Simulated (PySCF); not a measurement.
Gas-phase reaction: 4 SiHCl₂ + 2 HCl → 3 SiHCl₃ + SiH₃Cl

Computed with PySCF and rigid-rotor harmonic-oscillator thermochemistry at 1 bar. † marks an energy on the PBE0/def2-TZVP geometry and frequencies; other levels use their own. 6-31G* has spherical d functions here. Open shells (unrestricted): SiHCl₂ (multiplicity 2); the rest are closed-shell singlets. B3LYP is the form with VWN-RPA correlation. SiHCl₂: computed as isolated molecules; such fragments, hydroxides, amides, oligomers or adducts are transient or little studied in the gas.

B3LYP/6-31G* gives ΔH°(298 K) = -763 kJ.

### Question
What do B3LYP/def2-TZVP†, PBE/def2-SVP, ωB97X-V/def2-TZVP† give?

### Answer
B3LYP/def2-TZVP†: -762 kJ; PBE/def2-SVP: -754 kJ; ωB97X-V/def2-TZVP†: -849 kJ. For scale, ΔH°(298 K) is -763 kJ at this level, -855 kJ at ωB97M-V/def2-TZVP†, and runs from -864 to -687 kJ over the 20 levels computed († marks an energy on the PBE0/def2-TZVP geometry).
